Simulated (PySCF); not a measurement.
Gas-phase reaction: Ga₂F₆ + O → Ga₂O + 6 F

Computed with PySCF and rigid-rotor harmonic-oscillator thermochemistry at 1 bar. † marks an energy on the PBE0/def2-TZVP geometry and frequencies; other levels use their own. MP2 and CCSD(T) freeze the core. Open shells (unrestricted): O (multiplicity 3, electronic degeneracy 9), F (multiplicity 2, electronic degeneracy 6); the rest are closed-shell singlets. Spin-orbit splitting is ignored; it lowers the true energy and changes the entropy of O, F. Ga: all electrons, no relativistic terms. Ga₂F₆: computed as isolated molecules; such fragments, hydroxides, amides, oligomers or adducts are transient or little studied in the gas. MP2 isn't extrapolated to the basis-set limit; its ΔH°(298 K) is 2180.0 kJ in def2-SVP and 2223.3 kJ in def2-TZVPP. CCSD(T) isn't extrapolated to the basis-set limit. The harmonic model lacks anharmonicity and excited electronic states, which grow with temperature; levels with a mode under 35 cm⁻¹ are left out. Soft modes under 120 cm⁻¹ make the harmonic entropy rough for Ga₂F₆, Ga₂O.

```tsv
level	ΔE electronic, kJ	ΔH°(298 K), kJ	ΔS°(298 K), J/K	ΔG°(1400 K), kJ
CCSD(T)/def2-SVP†	2044	2028	660	1107
HF/def2-TZVP†	1559	1543	660	622
M06-2X/def2-TZVP†	2146	2130	660	1210
MP2/def2-SVP†	2196	2180	660	1259
PBE/def2-SVP	2166	2151	659	1233
PBE/def2-TZVP†	2095	2079	660	1159
PBE0/def2-SVP†	2071	2056	660	1135
r2SCAN/def2-TZVP†	2111	2095	660	1175
LDA/def2-TZVP†	2464	2448	660	1527
ωB97M-V/def2-TZVP†	2071	2055	660	1135
```
ΔH° is lowest at HF/def2-TZVP† and highest at LDA/def2-TZVP†. No reference value is set beside these.
